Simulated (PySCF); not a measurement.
Gas-phase reaction: ICl + 2 Al + AlClF2 = AlI + 2 AlClF

Method: PySCF energies plus ideal-gas RRHO corrections (1 bar). † marks an energy on the PBE0/def2-TZVP geometry and frequencies; other levels use their own. MP2 freezes the core. Open shells (unrestricted): Al (multiplicity 2, electronic degeneracy 6), AlClF (multiplicity 2); the rest are closed-shell singlets. Spin-orbit splitting is ignored; it lowers the true energy and changes the entropy of Al. I: scalar-relativistic def2 core potential, no spin-orbit coupling. MP2 isn't extrapolated to the basis-set limit; its ΔH°(298 K) is -493.1 kJ in def2-SVP and -498.1 kJ in def2-TZVPP. The harmonic model lacks anharmonicity and excited electronic states, which grow with temperature; levels with a mode under 35 cm⁻¹ are left out.

ΔH° and ΔS° at 298 K: MP2/def2-SVP† -493 kJ, -61 J/K; MP2/def2-TZVPP† -498 kJ, -61 J/K; PBE/def2-SVP -484 kJ, -61 J/K; PBE0/def2-SVP† -488 kJ, -61 J/K.

Q: With the heat capacities included, give log10 K (1 bar) at 500, 800, 1000, 1200, 2000 K from MP2/def2-SVP†, MP2/def2-TZVPP†, PBE/def2-SVP, PBE0/def2-SVP†.

A: 
| T (K) | MP2/def2-SVP† | MP2/def2-TZVPP† | PBE/def2-SVP | PBE0/def2-SVP† |
|---|---|---|---|---|
| 500 | 48.3 | 48.8 | 47.3 | 47.8 |
| 800 | 28.9 | 29.2 | 28.2 | 28.6 |
| 1000 | 22.4 | 22.6 | 21.8 | 22.1 |
| 1200 | 18.0 | 18.2 | 17.6 | 17.8 |
| 2000 | 9.3 | 9.4 | 9.0 | 9.1 |
